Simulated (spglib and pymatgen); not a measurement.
```
LiYSn
1.0
    9.32274     0.00000     0.00000
   -4.66137     8.07373     0.00000
    0.00000     0.00000     7.38957
Li Y Sn
8 8 8
Direct
  0.83261   0.66522   0.68998
  0.16739   0.83261   0.18998
  0.33478   0.16739   0.68998
  0.16739   0.33478   0.18998
  0.83261   0.16739   0.68998
  0.66522   0.83261   0.18998
  0.66667   0.33333   0.31709
  0.33333   0.66667   0.81709
  0.48718   0.97436   0.49205
  0.51282   0.48718   0.99205
  0.02564   0.51282   0.49205
  0.51282   0.02564   0.99205
  0.48718   0.51282   0.49205
  0.97436   0.48718   0.99205
  0.00000   0.00000   0.48571
  0.00000   0.00000   0.98571
  0.83333   0.66666   0.25707
  0.16667   0.83333   0.75707
  0.33334   0.16667   0.25707
  0.16667   0.33334   0.75707
  0.83333   0.16667   0.25707
  0.66666   0.83333   0.75707
  0.66667   0.33333   0.72496
  0.33333   0.66667   0.22496
```

**Question.** Give the reciprocal lattice vectors (with 2π) and the volume of the Brillouin zone.

**Answer.** rows in 1/Å:
```
0.6740  0.3891  0.0000
0.0000  0.7782  0.0000
0.0000  0.0000  0.8503
```

Zone volume 0.4460 Å⁻³.

**Question.** Reduce the Γ-centred 4×4×5 Monkhorst–Pack mesh by symmetry and time reversal: how many points are left?

**Answer.** 12 of 80.

**Question.** Which high-symmetry points and path would a band plot use?

**Answer.** Several could match; the one computed here: the path of Hinuma et al. (seekpath, lattice type hP2): Γ–M, M–K, K–Γ, Γ–A, A–L, L–H, H–A, L–M, H–K.

```tsv
point	k1	k2	k3
Γ	0.0000	0.0000	0.0000
M	0.5000	0.0000	0.0000
K	0.3333	0.3333	0.0000
A	0.0000	0.0000	0.5000
L	0.5000	0.0000	0.5000
H	0.3333	0.3333	0.5000
```

Coordinates from mp-504790 of the Materials Project (computed, not measured). Analysis: spglib and pymatgen, 0.01 Å.
